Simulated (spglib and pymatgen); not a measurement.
# Eu(ZnSi)$_{2}$ structure problem

A powder of Eu(ZnSi)$_{2}$ is tetragonal.

Simulated powder pattern, Cu Kα, λ = 1.54184 Å (kinematic, ideal powder, no thermal factors, no anomalous dispersion; the 18 strongest lines at most, above 1 %, up to 2θ = 90°):

```
2θ (°)  I/Imax (%)
------  ----------
22.73           37
29.79          3.7
33.90           41
34.75          100
35.39           15
42.64           38
48.85           10
49.82           16
55.55           20
56.57           15
61.88           12
63.12           14
67.61           13
72.47          4.4
72.97           22
73.35          6.8
83.31          3.6
87.88          5.5
```

Index the lines and give the lattice centring and cell parameters.

Centring I, a = b = 4.241 Å, c = 10.146 Å, α = β = γ = 90.00°. Lines: 22.73° (101), 29.79° (110), 33.90° (103), 34.75° (112), 35.39° (004), 42.64° (200), 48.85° (211), 49.82° (105), 55.55° (213), 56.57° (204), 61.88° (220), 63.12° (116), 67.61° (215), 72.47° (303), 72.97° (312), 73.35° (224), 83.31° (305), 87.88° (323). The structure behind the pattern has space group I4/mmm (No. 139); the lines alone need not fix it.

The structure is the DFT-relaxed one (GGA, GGA+U or r2SCAN) of Materials Project entry mp-22133. Worked out with spglib and pymatgen to 0.01 Å.
